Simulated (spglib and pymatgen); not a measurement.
## Mg(AuF$_{4}$)$_{2}$: one structure

An unreduced description of a crystal follows.

```yaml
crystal:
  lattice:
    - [-3.54017, -5.47591, 10.10728]
    - [5.48345, 5.47591, 0.00000]
    - [1.94328, 5.47591, 10.10728]
  atoms:
    - { symbol: Au, position: [0.19192, 0.95150, 0.19769] }
    - { symbol: Au, position: [0.42802, 0.75346, 0.13183] }
    - { symbol: Au, position: [0.27794, 0.53752, 0.61167] }
    - { symbol: Au, position: [0.51404, 0.33948, 0.54581] }
    - { symbol: F, position: [0.68460, 0.09749, 0.35126] }
    - { symbol: F, position: [0.99399, 0.59131, 0.25292] }
    - { symbol: F, position: [0.38438, 0.29727, 0.15148] }
    - { symbol: F, position: [0.39405, 0.47765, 0.87526] }
    - { symbol: F, position: [0.48325, 0.06685, 0.28606] }
    - { symbol: F, position: [0.08176, 0.02544, 0.92488] }
    - { symbol: F, position: [0.22271, 0.22413, 0.45744] }
    - { symbol: F, position: [0.86595, 0.96327, 0.88096] }
    - { symbol: F, position: [0.62420, 0.26554, 0.81862] }
    - { symbol: F, position: [0.71197, 0.69967, 0.49058] }
    - { symbol: F, position: [0.31191, 0.81333, 0.86824] }
    - { symbol: F, position: [0.02136, 0.19349, 0.39224] }
    - { symbol: F, position: [0.99036, 0.43404, 0.51628] }
    - { symbol: F, position: [0.32158, 0.99371, 0.59202] }
    - { symbol: F, position: [0.84001, 0.32771, 0.86254] }
    - { symbol: F, position: [0.71560, 0.85694, 0.22722] }
    - { symbol: Mg, position: [0.85298, 0.14549, 0.37175] }
    - { symbol: Mg, position: [0.35298, 0.14549, 0.37175] }
```

Q: Determine the space group and list the independent atoms.

A: Monoclinic, point group 2/m, Pearson symbol mP22; the primitive cell holds 22 atoms. Sites, in one of the equivalent choices of origin:

Space group P2₁/c (No. 14); a = 5.483 Å, b = 5.476 Å, c = 10.709 Å, α = γ = 90.00°, β = 109.30°

```
atom  site  symmetry       x       y       z
----  ----  --------  ------  ------  ------
Mg      2d        -1  0.5000  0.0000  0.5000
Au      4e         1  0.1320  0.7930  0.1649
F       4e         1  0.5685  0.4001  0.1889
F       4e         1  0.1730  0.1860  0.4778
F       4e         1  0.3357  0.7946  0.0446
F       4e         1  0.0669  0.2957  0.2181
```

Coordinates from mp-8708 of the Materials Project (computed, not measured). Analysis: spglib and pymatgen, 0.01 Å.
